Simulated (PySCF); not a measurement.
A series of runs on CaO (F-43m, 2 atoms in the cell)

```yaml
crystal:
  lattice:
    - [0.00000, 2.60100, 2.60100]
    - [2.60100, 0.00000, 2.60100]
    - [2.60100, 2.60100, 0.00000]
  atoms:
    - { symbol: O, position: [0.25000, 0.25000, 0.25000] }
    - { symbol: Ca, position: [0.00000, 0.00000, 0.00000] }
```

Base run A: PBE, Gaussian basis gth-dzvp-molopt-sr, GTH pseudopotentials gth-pbe, FFT density fitting with multigrid (PySCF), self-consistent single point.

Its settings: cell.basis = gth-dzvp-molopt-sr; cell.pseudo = gth-pbe; cell.ke_cutoff = 210 Ha; make_kpts mesh = 2 2 2; mf.xc = PBE; smearing.sigma = 0.00367493 Ha; smearing.method = fermi; cell.precision = 1e-07; scaled_center = 0.25 0.25 0.25; solver class = KRKS; density fitting = multigrid_numint; mf.conv_tol = 1e-09 Ha; mf.max_cycle = 80; mf.diis_start_cycle = 5; mf.damp = 0.7.

The starting cell was generated: these elements placed on a structure prototype, without a prior relaxation; it need not be a known phase or ordering of this composition. Its lattice was rescaled by a random factor within 2.5 % of one. Values carry the incompleteness of an atom-centred basis. The mesh is very coarse (it stands for a supercell whose shortest vector is 7 Å): a converged loop gives no converged values here.

ΔF is the free energy per atom less that of run A. 

| run | mf.diis_start_cycle, mf.damp | ΔF (meV/atom) | gap on the mesh (eV) | iterations |
|---|---|---|---|---|
| A | 5, 0.7 | 0.00 | 5.257 | 10 |
| B | 3, 0.3 | 0.00 | 5.257 | 13 |
| C | 5, 0.5 | 0.00 | 5.257 | 14 |
| D | 8, 0.7 | 0.00 | 5.257 | 12 |
| E | 12, 0.85 | 0.00 | 5.257 | 17 |
| F | 20, 0.9 | 0.00 | 5.257 | 24 |

Runs B, C, D, E, F ended on the same solution as A (within 1 meV/atom). The fewest iterations to that state were 10 (A); the most were 24.
